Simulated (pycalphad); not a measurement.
Freezing of Al-Fe alloys with rising Fe

Computed with pycalphad from the COST 507 light-alloy database (1999), at 1 atm. The database dates from 1999; later assessments differ in places, in temperatures and in the compounds included. Phase fractions are per mole of atoms.

Scheil-Gulliver runs (no diffusion in the solid, steps of 4 K) beside full equilibrium.

```tsv
alloy	liquidus (°C)	Scheil, half solid (°C)	Scheil, 80 % solid (°C)	Scheil, invariant end (°C)	liquid left at that end	equilibrium solidus (°C)
Al-4.31Fe (wt.%)	756	at the invariant end	at the invariant end	654	0.95	654
Al-12.36Fe (wt.%)	934	at the invariant end	at the invariant end	654	0.76	654
Al-16.13Fe (wt.%)	990	at the invariant end	at the invariant end	654	0.67	654
Al-29.77Fe (wt.%)	1119	1015	at the invariant end	654	0.31	654
```
